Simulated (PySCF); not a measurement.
Gas-phase reaction: ZnI2 + Cl2 ⇌ Zn + 2 ICl

Method: PySCF energies plus ideal-gas RRHO corrections (1 bar). † marks an energy on the PBE0/def2-TZVP geometry and frequencies. MP2 and CCSD(T) freeze the core. All species are closed-shell singlets. B3LYP is the form with VWN-RPA correlation. I: scalar-relativistic def2 core potential, no spin-orbit coupling. Zn: all electrons, no relativistic terms. MP2 isn't extrapolated to the basis-set limit. CCSD(T) isn't extrapolated to the basis-set limit.

| level | ΔH°(298 K), kJ |
|---|---|
| B3LYP/def2-TZVP† | 220 |
| BLYP/def2-TZVP† | 192 |
| CCSD(T)/def2-SVP† | (withheld) |
| MP2/def2-SVP† | (withheld) |
| MP2/def2-TZVPP† | (withheld) |
| PBE0/def2-SVP† | 289 |
| r2SCAN/def2-TZVP† | 272 |
| LDA/def2-TZVP† | (withheld) |
| ωB97X-V/def2-TZVP† | 270 |

Question: Complete the blanks.

Answer: 
- CCSD(T)/def2-SVP†, ΔH°(298 K), kJ: 262
- MP2/def2-SVP†, ΔH°(298 K), kJ: 298
- MP2/def2-TZVPP†, ΔH°(298 K), kJ: 134
- LDA/def2-TZVP†, ΔH°(298 K), kJ: 270
